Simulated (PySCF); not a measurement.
Gas-phase reaction: 3 GeF₂ + 4 CF₄ ⇌ 3 GeF₄ + 2 C₂F₅

Method: PySCF energies plus ideal-gas RRHO corrections (1 bar). † marks an energy on the PBE0/def2-TZVP geometry and frequencies; other levels use their own. 6-31G* has spherical d functions here. Open shells (unrestricted): C₂F₅ (multiplicity 2); the rest are closed-shell singlets. B3LYP is the form with VWN-RPA correlation. Ge: all electrons, no relativistic terms. C₂F₅: computed as isolated molecules; such fragments, hydroxides, amides, oligomers or adducts are transient or little studied in the gas.

```
level               ΔH°(298 K), kJ
------------------  --------------
B3LYP/6-31G*                    80
B3LYP/def2-TZVP†               -13
PBE/def2-TZVP†                   ?
PBE0/def2-QZVP†                  ?
ωB97X-V/def2-TZVP†             -88
```

Problem. Complete the blanks.

Solution. 
- PBE/def2-TZVP†, ΔH°(298 K), kJ: -4
- PBE0/def2-QZVP†, ΔH°(298 K), kJ: -66
